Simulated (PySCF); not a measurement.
Gas-phase reaction: 2 AlCl + 2 H2 + 2 Cl + N2 → 2 AlCl2NH2

Energies from PySCF, thermal terms from the rigid-rotor harmonic-oscillator model, ideal gas at 1 bar. † marks an energy on the PBE0/def2-TZVP geometry and frequencies. CCSD(T) freezes the core. Open shells (unrestricted): Cl (multiplicity 2, electronic degeneracy 6); the rest are closed-shell singlets. Spin-orbit splitting is ignored; it lowers the true energy and changes the entropy of Cl. B3LYP is the form with VWN-RPA correlation. AlCl2NH2: computed as isolated molecules; such fragments, hydroxides, amides, oligomers or adducts are transient or little studied in the gas. CCSD(T) isn't extrapolated to the basis-set limit; its ΔH°(298 K) is -1004.4 kJ in def2-SVP and -1083.5 kJ in def2-TZVPP. The harmonic model lacks anharmonicity and excited electronic states, which grow with temperature; levels with a mode under 35 cm⁻¹ are left out.

ΔH° and ΔS° at 298 K: B3LYP/def2-TZVP† -1054 kJ, -599 J/K; BLYP/def2-TZVP† -993 kJ, -599 J/K; CCSD(T)/def2-SVP† -1004 kJ, -599 J/K.

### Question
With the heat capacities included, give log10 K (1 bar) at 500, 600, 1000, 1600, 2500 K from B3LYP/def2-TZVP†, BLYP/def2-TZVP†, CCSD(T)/def2-SVP†.

### Answer
```csv
T (K),B3LYP/def2-TZVP†,BLYP/def2-TZVP†,CCSD(T)/def2-SVP†
500,78.7,72.4,73.5
600,60.3,55.0,56.0
1000,23.6,20.4,21.0
1600,3.1,1.1,1.5
2500,-9.0,-10.2,-10.0
```
